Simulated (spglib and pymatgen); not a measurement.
Space group P6₃/mmc (No. 194); a = 5.321 Å, b = 5.321 Å, c = 9.470 Å, α = 90.00°, β = 90.00°, γ = 120.00°

```
atom  site  symmetry       x       y       z
----  ----  --------  ------  ------  ------
Na      4f       3m.  0.6667  0.3333  0.0828
Na      2b      -6m2  0.0000  0.0000  0.2500
Sb      2c      -6m2  0.3333  0.6667  0.2500
```

Task: Expand the sites to the full conventional cell.

Result: 8 atoms, in fractional coordinates:

```
atom       x       y       z
----  ------  ------  ------
Na    0.3333  0.6667  0.5828
Na    0.3333  0.6667  0.9172
Na    0.6667  0.3333  0.0828
Na    0.6667  0.3333  0.4172
Na    0.0000  0.0000  0.2500
Na    0.0000  0.0000  0.7500
Sb    0.3333  0.6667  0.2500
Sb    0.6667  0.3333  0.7500
```

Coordinates from mp-7956 of the Materials Project (computed, not measured). Worked out with spglib and pymatgen to 0.01 Å.
